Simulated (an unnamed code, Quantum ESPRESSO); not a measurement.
# Ballistic transmission: C4 chain between two Zn chains, part 3 of 4

How well does the junction conduct in the ballistic limit? It is: C4 chain between two Zn chains.

Quantum ESPRESSO 7.5; plane-wave DFT, PBE, GBRV ultrasoft pseudopotentials; cross-check by the unnamed code with PAW datasets.

So far. Step 2 (Ground state): The run needed 23 iterations to bring the estimated error under 1e-07 Ry; the largest force on any atom, held or free, is 1.30 eV/Å.

## Step 4: The open system

Level of this step: transmission by pwcond, lead and junction from one cell; plane-wave DFT, PBE, GBRV ultrasoft pseudopotentials (Quantum ESPRESSO).

Contents of cond.w.in:

```
&inputcond
  outdir = './out'
  prefixt = 'scf'
  tran_file = 'cond.w.dat'
  bdl = 0.6933333333
  bds = 4.8157333333
  ikind = 1
  ewind = 1.0
  epsproj = 1e-05
  nz1 = 7
  energy0 = 2.0
  denergy = -0.1
/
1
  0.00000000 0.00000000 1.00000000
41
```

Launch:

```console
> OMP_NUM_THREADS=1 mpirun -n 4 pwcond.x -in cond.w.in > cond.w.out
```

What it wrote:

```text
[banner, memory and clock lines left out]
Program PWCOND v.7.5 starts
[citation notice left out]

[...]
./out/scf.save/

[...]
negative rho (up, down):  2.175E-04 0.000E+00
     Reading collected, re-writing distributed wavefunctions

===== INPUT FILE containing all the regions =====

     GEOMETRY:

     lattice parameter (alat)  =      14.1729  a.u.
     the volume                =   13710.1694 (a.u.)^3
     the cross section         =     200.8724 (a.u.)^2
     l of the unit cell        =       4.8157 (alat)
     number of atoms/cell      =           16
     number of atomic types    =            2

     crystal axes: (cart. coord. in units of alat)
               a(1) = (  1.0000  0.0000  0.0000 )
               a(2) = (  0.0000  1.0000  0.0000 )
               a(3) = (  0.0000  0.0000  4.8157 )

   Cartesian axes

     site n.     atom                  positions (alat units)
          1        Zn     tau(  1)=(  0.5000  0.5000  4.8157  )
          2        Zn     tau(  2)=(  0.5000  0.5000  0.3467  )
          3        Zn     tau(  3)=(  0.5000  0.5000  0.6933  )
          4        Zn     tau(  4)=(  0.5000  0.5000  1.0400  )
          5        Zn     tau(  5)=(  0.5000  0.5000  1.3867  )
          6        Zn     tau(  6)=(  0.5000  0.5000  1.7333  )
          7        C      tau(  7)=(  0.5000  0.5000  1.9812  )
          8        C      tau(  8)=(  0.5000  0.5000  2.1452  )
          9        C      tau(  9)=(  0.5000  0.5000  2.3239  )
         10        C      tau( 10)=(  0.5000  0.5000  2.4879  )
         11        Zn     tau( 11)=(  0.5000  0.5000  2.7357  )
         12        Zn     tau( 12)=(  0.5000  0.5000  3.0824  )
         13        Zn     tau( 13)=(  0.5000  0.5000  3.4291  )
         14        Zn     tau( 14)=(  0.5000  0.5000  3.7757  )
         15        Zn     tau( 15)=(  0.5000  0.5000  4.1224  )
         16        Zn     tau( 16)=(  0.5000  0.5000  4.4691  )

     nr1s                      =           54
     nr2s                      =           54
     nr3s                      =          256
     nr1sx                     =           54
     nr2sx                     =           54
     nr3sx                     =          256
     nr1                       =           60
     nr2                       =           60
     nr3                       =          288
     nr1x                      =           60
     nr2x                      =           60
     nr3x                      =          288

 _______________________________
  Radii of nonlocal spheres:

     type       ibeta     ang. mom.          radius (alat units)
       Zn         1         0                    0.1284
       Zn         2         0                    0.1284
       Zn         3         1                    0.1284
       Zn         4         1                    0.1284
       Zn         5         2                    0.1284
       Zn         6         2                    0.1284
       C          1         0                    0.0930
       C          2         0                    0.0930
       C          3         1                    0.0930
       C          4         1                    0.0930
----- General information -----

--- T calc. with identical leads (ikind=1) ---

     nrx                       =           54
     nry                       =           54
     nz1                       =            7

     energy0               =         2.0E+00
     denergy               =        -1.0E-01
     nenergy               =         41
     ecut2d                =         3.4E+01
     ewind                 =         1.0E+00
     epsproj               =         1.0E-05

     number of k_|| points=    1
                       cryst. coord.
        k(    1) = (   0.0000000   0.0000000), wk =   1.0000000
----- Information about left/right lead -----

     nocros                   =           18
     noins                    =           18
     norb                     =           54
     norbf                    =          230
     nrz                      =           37

      iorb      type   ibeta   ang. mom.   m       position (alat)
        1        1       1        0        1   taunew(   1)=(  0.5000  0.5000  0.0000)
        2        1       2        0        1   taunew(   2)=(  0.5000  0.5000  0.0000)
[...]
54        1       6        2        5   taunew(  54)=(  0.5000  0.5000  0.6933)
    k slab    z(k)  z(k+1)     crossing(iorb=1,norb)
    1   0.0000 0.0187 0.0187   111111111111111111000000000000000000000000000000000000
    2   0.0187 0.0375 0.0187   111111111111111111000000000000000000000000000000000000
[...]
37   0.6746 0.6933 0.0187   000000000000000000000000000000000000111111111111111111
----- Information about scattering region -----

     noins                    =          194
     norb                     =          230
     norbf                    =          230
     nrz                      =          219

      iorb      type   ibeta   ang. mom.   m       position (alat)
        1        1       1        0        1   taunew(   1)=(  0.5000  0.5000  0.0000)
        2        1       2        0        1   taunew(   2)=(  0.5000  0.5000  0.0000)
[...]
230        1       6        2        5   taunew( 230)=(  0.5000  0.5000  4.1224)
 ngper, shell number =          545          70
 ngper, n2d =          545          71
---  E-Ef =    2.0000000  k =    0.0000000   0.0000000
---  ie =          1  ik =          1
 Nchannels of the left tip =            4
 Right moving states:
   k1(2pi/a)   k2(2pi/a)   E-Ef (eV)
   0.1366700  -0.0000097   2.0000000
   0.1838236  -0.0000005   2.0000000
  -0.4537945  -0.0000079   2.0000000
  -0.4537945  -0.0000079   2.0000000
 Left moving states:
   k1(2pi/a)   k2(2pi/a)   E-Ef (eV)
  -0.1366700  -0.0000097   2.0000000
  -0.1838237  -0.0000005   2.0000000
   0.4537945  -0.0000079   2.0000000
   0.4537945  -0.0000079   2.0000000

 to transmit
 Band j to band i transmissions and reflections:
    j         i     |T_ij|^2    |R_ij|^2

    1 -->     1     0.00060     0.99403
    1 -->     2     0.00001     0.00535
    1 -->     3     0.00000     0.00000
    1 -->     4     0.00000     0.00000
   Total T_j, R_j =    0.00061  0.99939

    2 -->     1     0.00001     0.00535
    2 -->     2     0.00001     0.99463
    2 -->     3     0.00000     0.00000
    2 -->     4     0.00000     0.00000
   Total T_j, R_j =    0.00002  0.99998

    3 -->     1     0.00000     0.00000
    3 -->     2     0.00000     0.00000
    3 -->     3     0.93961     0.06036
    3 -->     4     0.00000     0.00004
   Total T_j, R_j =    0.93961  0.06039

    4 -->     1     0.00000     0.00000
    4 -->     2     0.00000     0.00000
    4 -->     3     0.00000     0.00004
    4 -->     4     0.93961     0.06036
   Total T_j, R_j =    0.93961  0.06039

E-Ef(ev), T(x2 spins) =    2.0000000   3.7596957
---  E-Ef =    1.9000000  k =    0.0000000   0.0000000
---  ie =          2  ik =          1
 Nchannels of the left tip =            4
 Right moving states:
   k1(2pi/a)   k2(2pi/a)   E-Ef (eV)
   0.1241063  -0.0000004   1.9000000
   0.1290892  -0.0000099   1.9000000
  -0.4697820  -0.0000081   1.9000000
  -0.4697820  -0.0000081   1.9000000
 Left moving states:
   k1(2pi/a)   k2(2pi/a)   E-Ef (eV)
  -0.1241060  -0.0000004   1.9000000
  -0.1290895  -0.0000099   1.9000000
   0.4697820  -0.0000081   1.9000000
   0.4697820  -0.0000081   1.9000000

 to transmit
 Band j to band i transmissions and reflections:
    j         i     |T_ij|^2    |R_ij|^2

    1 -->     1     0.00000     0.99998
    1 -->     2     0.00000     0.00001
    1 -->     3     0.00000     0.00000
    1 -->     4     0.00000     0.00000
   Total T_j, R_j =    0.00000  1.00000

    2 -->     1     0.00000     0.00001
    2 -->     2     0.00064     0.99934
    2 -->     3     0.00000     0.00000
    2 -->     4     0.00000     0.00000
   Total T_j, R_j =    0.00065  0.99935

    3 -->     1     0.00000     0.00000
    3 -->     2     0.00000     0.00000
    3 -->     3     0.95087     0.04908
    3 -->     4     0.00000     0.00005
   Total T_j, R_j =    0.95087  0.04913

    4 -->     1     0.00000     0.00000
    4 -->     2     0.00000     0.00000
    4 -->     3     0.00000     0.00005
    4 -->     4     0.95087     0.04908
   Total T_j, R_j =    0.95087  0.04913

E-Ef(ev), T(x2 spins) =    1.9000000   3.8047807
---  E-Ef =    1.8000000  k =    0.0000000   0.0000000
---  ie =          3  ik =          1
 Nchannels of the left tip =            3
 Right moving states:
   k1(2pi/a)   k2(2pi/a)   E-Ef (eV)
   0.1214480  -0.0000098   1.8000000
  -0.4861968  -0.0000082   1.8000000
  -0.4861968  -0.0000082   1.8000000
 Left moving states:
   k1(2pi/a)   k2(2pi/a)   E-Ef (eV)
  -0.1214481  -0.0000098   1.8000000
   0.4861968  -0.0000082   1.8000000
   0.4861968  -0.0000082   1.8000000

 to transmit
 Band j to band i transmissions and reflections:
    j         i     |T_ij|^2    |R_ij|^2

    1 -->     1     0.00067     0.99933
    1 -->     2     0.00000     0.00000
    1 -->     3     0.00000     0.00000
   Total T_j, R_j =    0.00067  0.99933

    2 -->     1     0.00000     0.00000
    2 -->     2     0.96681     0.03314
    2 -->     3     0.00000     0.00005
   Total T_j, R_j =    0.96681  0.03319

    3 -->     1     0.00000     0.00000
    3 -->     2     0.00000     0.00005
    3 -->     3     0.96681     0.03314
   Total T_j, R_j =    0.96681  0.03319

E-Ef(ev), T(x2 spins) =    1.8000000   3.8685715
[... further energies and points left out ...]
---  E-Ef =   -1.8000000  k =    0.0000000   0.0000000
---  ie =         39  ik =          1
 Nchannels of the left tip =            1
 Right moving states:
   k1(2pi/a)   k2(2pi/a)   E-Ef (eV)
  -0.1897604  -0.0000101  -1.8000000
 Left moving states:
   k1(2pi/a)   k2(2pi/a)   E-Ef (eV)
   0.1897604  -0.0000101  -1.8000000

 to transmit
 Band j to band i transmissions and reflections:
    j         i     |T_ij|^2    |R_ij|^2

    1 -->     1     0.00075     0.99925
   Total T_j, R_j =    0.00075  0.99925

E-Ef(ev), T(x2 spins) =   -1.8000000   0.0014965
---  E-Ef =   -1.9000000  k =    0.0000000   0.0000000
---  ie =         40  ik =          1
 Nchannels of the left tip =            1
 Right moving states:
   k1(2pi/a)   k2(2pi/a)   E-Ef (eV)
  -0.2003942  -0.0000101  -1.9000000
 Left moving states:
   k1(2pi/a)   k2(2pi/a)   E-Ef (eV)
   0.2003942  -0.0000101  -1.9000000

 to transmit
 Band j to band i transmissions and reflections:
    j         i     |T_ij|^2    |R_ij|^2

    1 -->     1     0.00076     0.99924
   Total T_j, R_j =    0.00076  0.99924

E-Ef(ev), T(x2 spins) =   -1.9000000   0.0015283
---  E-Ef =   -2.0000000  k =    0.0000000   0.0000000
---  ie =         41  ik =          1
 Nchannels of the left tip =            1
 Right moving states:
   k1(2pi/a)   k2(2pi/a)   E-Ef (eV)
  -0.2111794  -0.0000101  -2.0000000
 Left moving states:
   k1(2pi/a)   k2(2pi/a)   E-Ef (eV)
   0.2111794  -0.0000101  -2.0000000

 to transmit
 Band j to band i transmissions and reflections:
    j         i     |T_ij|^2    |R_ij|^2

    1 -->     1     0.00078     0.99922
   Total T_j, R_j =    0.00078  0.99922

E-Ef(ev), T(x2 spins) =   -2.0000000   0.0015634
   T_tot     2.00000      0.37597E+01
   T_tot     1.90000      0.38048E+01
   T_tot     1.80000      0.38686E+01
   T_tot     1.70000      0.37545E+01
   T_tot     1.60000      0.39532E+01
   T_tot     1.50000      0.39996E+01
   T_tot     1.40000      0.39726E+01
   T_tot     1.30000      0.38285E+01
   T_tot     1.20000      0.35291E+01
   T_tot     1.10000      0.30465E+01
   T_tot     1.00000      0.23809E+01
   T_tot     0.90000      0.16242E+01
   T_tot     0.80000      0.95792E+00
   T_tot     0.70000      0.49831E+00
   T_tot     0.60000      0.22958E+00
   T_tot     0.50000      0.88854E-01
   T_tot     0.40000      0.27257E-01
   T_tot     0.30000      0.63280E-02
   T_tot     0.20000      0.23521E-03
   T_tot     0.10000      0.00000E+00
   T_tot    -0.00000      0.00000E+00
   T_tot    -0.10000      0.56806E-03
   T_tot    -0.20000      0.84344E-03
   T_tot    -0.30000      0.99292E-03
   T_tot    -0.40000      0.10850E-02
   T_tot    -0.50000      0.11474E-02
   T_tot    -0.60000      0.11932E-02
   T_tot    -0.70000      0.12291E-02
   T_tot    -0.80000      0.12589E-02
   T_tot    -0.90000      0.12848E-02
   T_tot    -1.00000      0.13083E-02
   T_tot    -1.10000      0.13304E-02
   T_tot    -1.20000      0.13518E-02
   T_tot    -1.30000      0.13730E-02
   T_tot    -1.40000      0.13946E-02
   T_tot    -1.50000      0.14173E-02
   T_tot    -1.60000      0.14414E-02
   T_tot    -1.70000      0.14677E-02
   T_tot    -1.80000      0.14965E-02
   T_tot    -1.90000      0.15283E-02
   T_tot    -2.00000      0.15634E-02

[...]
```

The run finished, but its numbers are not taken as the system's. The fault: a transmission that the second code doesn't bear out within a factor of two.

(Continued in part 4 of 4.)

[Logs are printed without paths, hosts, clocks, repeated set-up lines and the standing remarks that a program may print on its own settings, such as how far it seeks lower states.]

[Hosts, paths, dates, database ids (printed as entryN), source tags and the programs' standing remarks are cut or masked in the printed files.]

[Maps of the electrostatic potential energy from the unnamed code leave out the sawtooth potential of an applied field or a dipole correction, so their vacuum need not be flat; planar profiles and work functions include it.]
